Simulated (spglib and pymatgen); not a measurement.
Simulated powder pattern, Cu Kα1, λ = 1.54056 Å (kinematic, ideal powder, no thermal factors, no anomalous dispersion; the 14 strongest lines at most, above 1 %, up to 2θ = 90°):

```csv
2θ (°),I/Imax (%)
22.08,9.3
27.15,52
27.44,100
28.50,9.9
37.42,17
37.69,36
40.25,34
40.92,17
44.59,11
49.01,7.2
49.80,16
56.64,8.6
61.64,7.9
65.93,7.6
```

Problem. To which candidate does the pattern belong?
(A) Ba3(SiAs2)2, C2/c (No. 15), a = 9.6470 Å, b = 17.6300 Å, c = 7.7974 Å, α = γ = 90.00°, β = 122.66°
(B) Ba(SiRh)2, P2₁/c (No. 14), a = 7.9254 Å, b = 6.7347 Å, c = 7.7016 Å, α = γ = 90.00°, β = 91.29°
(C) BaSi9Rh2, C2/c (No. 15), a = 6.2630 Å, b = 21.5381 Å, c = 6.2785 Å, α = γ = 90.00°, β = 90.29°
(D) Ba2LiSi3, Fddd, origin choice 1 (No. 70), a = 8.7422 Å, b = 15.2003 Å, c = 19.6276 Å, α = β = γ = 90.00°

Solution. A, Ba3(SiAs2)2, C2/c (No. 15), a = 9.6470 Å, b = 17.6300 Å, c = 7.7974 Å, α = γ = 90.00°, β = 122.66°

Other candidates: BaSi9Rh2, DFT-relaxed, Materials Project mp-1190822; Ba(SiRh)2, DFT-relaxed, Materials Project mp-18655; Ba2LiSi3, DFT-relaxed, Materials Project mp-15521.

Coordinates from mp-11692 of the Materials Project (computed, not measured). Analysis: spglib and pymatgen, 0.01 Å.
